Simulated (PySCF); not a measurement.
Gas-phase reaction: InH₂Cl + InCl = 2 Cl + 2 InH

Method: PySCF energies (xtb for GFN2) plus ideal-gas RRHO corrections (1 bar). † marks an energy on the PBE0/def2-TZVP geometry and frequencies; other levels use their own. MP2 and CCSD(T) freeze the core. Open shells (unrestricted): Cl (multiplicity 2, electronic degeneracy 6); the rest are closed-shell singlets. GFN2 has no spin-polarisation term. Spin-orbit splitting is ignored; it lowers the true energy and changes the entropy of Cl. B3LYP is the form with VWN-RPA correlation. In: scalar-relativistic def2 core potential, no spin-orbit coupling. InH₂Cl, InH: computed as isolated molecules; such fragments, hydroxides, amides, oligomers or adducts are transient or little studied in the gas. MP2 isn't extrapolated to the basis-set limit; its ΔH°(298 K) is 712.8 kJ in def2-SVP and 758.8 kJ in def2-TZVPP. CCSD(T) isn't extrapolated to the basis-set limit; its ΔH°(298 K) is 667.7 kJ in def2-SVP and 715.0 kJ in def2-TZVPP. The harmonic model lacks anharmonicity and excited electronic states, which grow with temperature; levels with a mode under 35 cm⁻¹ are left out.

```
level                ΔE electronic, kJ  ΔH°(298 K), kJ  ΔS°(298 K), J/K  ΔG°(1200 K), kJ
-------------------  -----------------  --------------  ---------------  ---------------
B3LYP/def2-TZVP†                   708             698              227              422
BLYP/def2-TZVP†                    696             686              227              410
CCSD(T)/def2-SVP†                  678             668              227              392
CCSD(T)/def2-TZVPP†                726             715              227              439
GFN2-xTB                           689             679              227              404
HF/def2-TZVP†                      593             582              227              306
MP2/def2-TZVPP†                    769             759              227              483
PBE0/def2-QZVP†                    753             742              227              466
PBE0/def2-TZVP                     751             740              227              465
ωB97X-V/def2-TZVP†                 763             752              227              476
```
ΔH° is lowest at HF/def2-TZVP† and highest at MP2/def2-TZVPP†. No reference value is set beside these.
